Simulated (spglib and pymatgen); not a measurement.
# V5As3 in Pnma

Space group Pnma (No. 62); a = 9.429 Å, b = 7.522 Å, c = 6.464 Å, α = 90.00°, β = 90.00°, γ = 90.00°

```
atom  site  symmetry       x       y       z
----  ----  --------  ------  ------  ------
V       4c       .m.  0.2784  0.2500  0.3502
V       4c       .m.  0.2476  0.2500  0.8012
V       4c       .m.  0.0096  0.2500  0.5284
V       8d         1  0.0768  0.0586  0.2050
As      4c       .m.  0.0108  0.7500  0.0826
As      8d         1  0.3285  0.0153  0.0740
```

What layers does a cut along (010) meet, and what is the surface unit cell?

Surface mesh 6.464 Å × 9.429 Å, angle 90.0°, area 60.95 Å². The stacking repeats (up to a lateral shift) every 7.522 Å. Layers (atoms within 0.1 Å grouped), per mesh:

| layer | height (Å) | atoms | gap to next (Å) |
|---|---|---|---|
| 1 | 0.00 | V2 | 0.33 |
| 2 | 0.33 | As2 | 0.23 |
| 3 | 0.56 | As2 | 0.33 |
| 4 | 0.88 | V2 | 1.44 |
| 5 | 2.32 | As2 V6 | 1.44 |
| 6 | 3.76 | V2 | 0.33 |
| 7 | 4.09 | As2 | 0.23 |
| 8 | 4.32 | As2 | 0.33 |
| 9 | 4.64 | V2 | 1.44 |
| 10 | 6.08 | As2 V6 | 1.44 |

The structure is the DFT-relaxed one (GGA, GGA+U or r2SCAN) of Materials Project entry mp-505541. By spglib and pymatgen, symprec 0.01 Å.
